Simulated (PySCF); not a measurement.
Gas-phase reaction: 2 TeF₄ + C₂F₄ = 2 TeF₆ + 2 C

Computed with PySCF (xtb for GFN2) and rigid-rotor harmonic-oscillator thermochemistry at 1 bar. † marks an energy on the PBE0/def2-TZVP geometry and frequencies; other levels use their own. MP2 and CCSD(T) freeze the core. Open shells (unrestricted): C (multiplicity 3); the rest are closed-shell singlets. GFN2 has no spin-polarisation term. Spin-orbit splitting is ignored; it lowers the true energy and changes the entropy of C. Te: scalar-relativistic def2 core potential, no spin-orbit coupling. MP2 isn't extrapolated to the basis-set limit. CCSD(T) isn't extrapolated to the basis-set limit. Warning, point group unlike the PBE0 one: TeF₄ (GFN2-xTB).

| level | ΔH°(298 K), kJ |
|---|---|
| BLYP/def2-TZVP† | 1384 |
| CCSD(T)/def2-SVP† | (withheld) |
| GFN2-xTB | (withheld) |
| HF/def2-TZVP† | 895 |
| MP2/def2-TZVPP† | (withheld) |
| PBE/def2-SVP | 1540 |
| PBE0/def2-QZVP† | 1315 |
| PBE0/def2-TZVP | 1334 |
| r2SCAN/def2-TZVP† | (withheld) |
| LDA/def2-TZVP† | 1565 |
| ωB97M-V/def2-TZVP† | 1283 |

Question: Some entries are withheld; supply them.

Answer: 
- CCSD(T)/def2-SVP†, ΔH°(298 K), kJ: 1327
- GFN2-xTB, ΔH°(298 K), kJ: 1725
- MP2/def2-TZVPP†, ΔH°(298 K), kJ: 1253
- r2SCAN/def2-TZVP†, ΔH°(298 K), kJ: 1265
